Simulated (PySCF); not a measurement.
Gas-phase reaction: 2 Au₂ + 2 NH₂ = 4 AuH + N₂

Computed with PySCF (xtb for GFN2) and rigid-rotor harmonic-oscillator thermochemistry at 1 bar. † marks an energy on the PBE0/def2-TZVP geometry and frequencies; other levels use their own. CCSD(T) freezes the core. Open shells (unrestricted): NH₂ (multiplicity 2); the rest are closed-shell singlets. GFN2 has no spin-polarisation term. Au: scalar-relativistic def2 core potential, no spin-orbit coupling. CCSD(T) isn't extrapolated to the basis-set limit; its ΔH°(298 K) is -295.3 kJ in def2-SVP and -276.4 kJ in def2-TZVPP. The harmonic model lacks anharmonicity and excited electronic states, which grow with temperature; levels with a mode under 35 cm⁻¹ are left out. Warning, large T1 diagnostic: Au₂, AuH (CCSD(T)/def2-SVP†).

ΔH° and ΔS° at 298 K: BLYP/def2-TZVP† -274 kJ, 106 J/K; CCSD(T)/def2-SVP† -295 kJ, 106 J/K; GFN2-xTB -456 kJ, 104 J/K; M06-2X/def2-TZVP† -236 kJ, 106 J/K; PBE0/def2-QZVP† -204 kJ, 106 J/K.

Q: With the heat capacities included, give log10 K (1 bar) at 500, 800, 1200, 1400, 2000 K from BLYP/def2-TZVP†, CCSD(T)/def2-SVP†, GFN2-xTB, M06-2X/def2-TZVP†, PBE0/def2-QZVP†.

A: 
```tsv
T (K)	BLYP/def2-TZVP†	CCSD(T)/def2-SVP†	GFN2-xTB	M06-2X/def2-TZVP†	PBE0/def2-QZVP†
500	34.2	36.4	53.1	30.2	26.9
800	23.5	24.9	35.3	21.0	18.9
1200	17.6	18.5	25.4	15.9	14.5
1400	15.9	16.7	22.6	14.5	13.3
2000	12.9	13.5	17.5	11.9	11.1
```
